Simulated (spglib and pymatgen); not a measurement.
This cell was written in a non-standard basis with a shifted origin.

```
Li7Ge2
1.0
    4.55679     6.53614     4.45756
    4.55679    -6.53614     4.45756
    4.55679     6.53614     0.00000
Ge Li
4 14
Direct
  0.50609   0.30410   0.56485
  0.17199   0.13820   0.37325
  0.48039   0.82980   0.75645
  0.14629   0.66390   0.56485
  0.82679   0.48340   0.38025
  0.51019   0.80000   0.38025
  0.49929   0.81090   0.06485
  0.48649   0.32370   0.24425
  0.80229   0.00790   0.93405
  0.14219   0.16800   0.74945
  0.17149   0.63870   0.19565
  0.85009   0.96010   0.19565
  0.48089   0.32930   0.93405
  0.16589   0.64430   0.88545
  0.82619   0.98400   0.56485
  0.82619   0.48400   0.06485
  0.15309   0.15710   0.06485
  0.82559   0.48460   0.74945
```

Problem. Reduce this cell to its standard setting and name the space group.

Solution. Orthorhombic, point group mmm, Pearson symbol oS36; the primitive cell holds 18 atoms. Sites, in one of the equivalent choices of origin:

Space group Cmmm (No. 65); a = 9.1136 Å, b = 13.0723 Å, c = 4.4576 Å, α = 90.00°, β = 90.00°, γ = 90.00°

```csv
atom,site,symmetry,x,y,z
Li,8q,..m,0.1577,0.3417,0.5000
Li,2a,mmm,0.0000,0.0000,0.0000
Li,2c,mmm,0.0000,0.5000,0.5000
Li,4g,2mm,0.3397,0.0000,0.0000
Li,4j,m2m,0.5000,0.3269,0.5000
Li,8p,..m,0.1846,0.1607,0.0000
Ge,4h,2mm,0.3458,0.5000,0.5000
Ge,4i,m2m,0.0000,0.3201,0.0000
```

Coordinates from mp-29630 of the Materials Project (computed, not measured). Analysis: spglib and pymatgen, 0.01 Å.
